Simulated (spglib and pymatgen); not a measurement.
Total pair distribution g(r) of the ideal crystal, all pairs weighted alike, broadened by a Gaussian of σ = 0.08 Å:

```tsv
r (Å)	g(r)
1.6	0.00
1.7	0.01
1.8	0.23
1.9	1.47
2.0	2.48
2.1	1.07
2.2	0.36
2.3	0.98
2.4	1.30
2.5	1.23
2.6	1.29
2.7	1.27
2.8	1.33
2.9	1.68
3.0	1.47
3.1	0.65
3.2	0.32
3.3	0.23
3.4	0.46
3.5	0.97
3.6	1.12
3.7	0.77
3.8	0.87
3.9	1.28
4.0	1.40
4.1	1.27
4.2	1.07
4.3	1.00
4.4	1.03
4.5	1.19
4.6	1.14
4.7	1.22
4.8	1.15
4.9	0.80
5.0	0.55
5.1	0.75
5.2	0.84
5.3	0.96
5.4	1.16
5.5	1.25
5.6	1.01
5.7	1.14
5.8	1.32
5.9	1.08
6.0	0.86
```

Problem. Which structure gives this pair distribution?
(A) Sb2WO6, P2₁ (No. 4), a = 5.5575 Å, b = 4.9745 Å, c = 9.2544 Å, α = γ = 90.00°, β = 96.47°
(B) Nd2SbO2, Pmmn, origin choice 1 (No. 59), a = 4.0718 Å, b = 13.8395 Å, c = 7.8689 Å, α = β = γ = 90.00°
(C) NdSbO4, P2₁/c (No. 14), a = 7.6747 Å, b = 5.5152 Å, c = 7.6632 Å, α = γ = 90.00°, β = 100.32°
(D) KSbO3, Fd-3m, origin choice 1 (No. 227), a = b = c = 10.6287 Å, α = β = γ = 90.00°

Solution. C, NdSbO4, P2₁/c (No. 14), a = 7.6747 Å, b = 5.5152 Å, c = 7.6632 Å, α = γ = 90.00°, β = 100.32°

Other candidates: KSbO3, DFT-relaxed, Materials Project mp-16293; Nd2SbO2, DFT-relaxed, Materials Project mp-1105626; Sb2WO6, DFT-relaxed, Materials Project mp-28918.

Coordinates from mp-13195 of the Materials Project (computed, not measured). Worked out with spglib and pymatgen to 0.01 Å.
